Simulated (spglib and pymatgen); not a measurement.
```cif
data_Er3InN
_chemical_formula_sum 'Er3 In1 N1'
_space_group_name_H-M_alt 'Pm-3m'
_space_group_IT_number 221
_space_group_name_Hall '-P 4 2 3'
_cell_length_a 4.73049
_cell_length_b 4.73049
_cell_length_c 4.73049
_cell_angle_alpha 90.000
_cell_angle_beta 90.000
_cell_angle_gamma 90.000
loop_
_atom_site_label
_atom_site_type_symbol
_atom_site_symmetry_multiplicity
_atom_site_Wyckoff_symbol
_atom_site_fract_x
_atom_site_fract_y
_atom_site_fract_z
_atom_site_occupancy
Er1 Er 3 c 0.00000 0.50000 0.50000 1
In1 In 1 a 0.00000 0.00000 0.00000 1
N1 N 1 b 0.50000 0.50000 0.50000 1
```

**Question.** Which lines does a powder of this crystal give with Cu Kα1 radiation (λ = 1.54056 Å)?

**Answer.** Simulated powder pattern, Cu Kα1, λ = 1.54056 Å (kinematic, ideal powder, no thermal factors, no anomalous dispersion; the 30 strongest lines at most, above 1 %, up to 2θ = 90°):

| 2θ (°) | I/Imax (%) | hkl |
|---|---|---|
| 18.74 | 3.2 | (100) |
| 32.76 | 100 | (111) |
| 38.01 | 55 | (200) |
| 42.71 | 1.7 | (210) |
| 54.85 | 38 | (220) |
| 65.37 | 42 | (311) |
| 68.68 | 13 | (222) |
| 81.28 | 6.0 | (400) |

Coordinates from mp-31058 of the Materials Project (computed, not measured). (spglib and pymatgen; tolerance 0.01 Å.)
